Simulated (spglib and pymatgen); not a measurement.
# Cs(TeO3)2: one structure

Space group Fd-3m, origin choice 1 (No. 227); a = b = c = 10.428 Å, α = β = γ = 90.00°

```tsv
atom	site	symmetry	x	y	z
Cs	8a	-43m	0.0000	0.0000	0.0000
Te	16d	.-3m	0.6250	0.6250	0.6250
O	48f	2.mm	0.0000	0.0000	0.3083
```

List the strongest reflections for Ag Kα radiation (λ = 0.560885 Å).

Simulated powder pattern, Ag Kα, λ = 0.560885 Å (kinematic, ideal powder, no thermal factors, no anomalous dispersion; the 30 strongest lines at most, above 1 %, up to 2θ = 30°):

```csv
2θ (°),d (Å),I/Imax (%),hkl
5.34,6.020,11,(111)
8.73,3.687,19,(220)
10.23,3.144,100,(311)
10.69,3.010,38,(222)
15.14,2.129,5.6,(422)
16.07,2.007,36,(511)+(333)
17.50,1.843,43,(440)
18.31,1.763,1.5,(531)
19.59,1.649,8.5,(620)
20.32,1.590,17,(533)
20.55,1.572,19,(622)
21.48,1.505,1.1,(444)
22.15,1.460,1.7,(551)+(711)
23.22,1.393,7.2,(642)
23.84,1.358,30,(731)+(553)
24.85,1.303,7.2,(800)
26.38,1.229,3.2,(660)+(822)
26.94,1.204,13,(751)+(555)
27.12,1.196,8.2,(662)
27.84,1.166,1.6,(840)
29.23,1.112,2.7,(664)
29.73,1.093,10,(931)
```

Structure: Materials Project mp-1189034, relaxed with DFT. Worked out with spglib and pymatgen to 0.01 Å.
